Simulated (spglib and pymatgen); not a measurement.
Space group P6₃/mmc (No. 194); a = b = 4.6582 Å, c = 7.5582 Å, α = β = 90.00°, γ = 120.00°

| atom | site | symmetry | x | y | z |
|---|---|---|---|---|---|
| Sm | 2a | -3m. | 0.0000 | 0.0000 | 0.0000 |
| Zn | 2d | -6m2 | 0.6667 | 0.3333 | 0.2500 |
| In | 2c | -6m2 | 0.3333 | 0.6667 | 0.2500 |

**Question.** List the strongest reflections for Cu Kα radiation (λ = 1.54184 Å).

**Answer.** Simulated powder pattern, Cu Kα, λ = 1.54184 Å (kinematic, ideal powder, no thermal factors, no anomalous dispersion; the 30 strongest lines at most, above 1 %, up to 2θ = 90°):

```
2θ (°)  I/Imax (%)         hkl
------  ----------  ----------
22.03          6.5  (1 0 -1 0)
23.54          1.0      (0002)
25.02          5.1  (1 0 -1 1)
32.46          100  (1 0 -1 2)
38.66           60  (1 1 -2 0)
42.29          1.2  (1 0 -1 3)
44.94          1.1  (2 0 -2 0)
48.16           10      (0004)
51.35           27  (2 0 -2 2)
53.56          1.3  (1 0 -1 4)
63.39           27  (1 1 -2 4)
66.08           25  (2 1 -3 2)
69.96         10.0  (3 0 -3 0)
79.75          7.3  (1 0 -1 6)
82.90          6.3  (2 2 -4 0)
89.44           11  (3 0 -3 4)
```

Structure: Materials Project mp-981699, relaxed with DFT. Analysis: spglib and pymatgen, 0.01 Å.
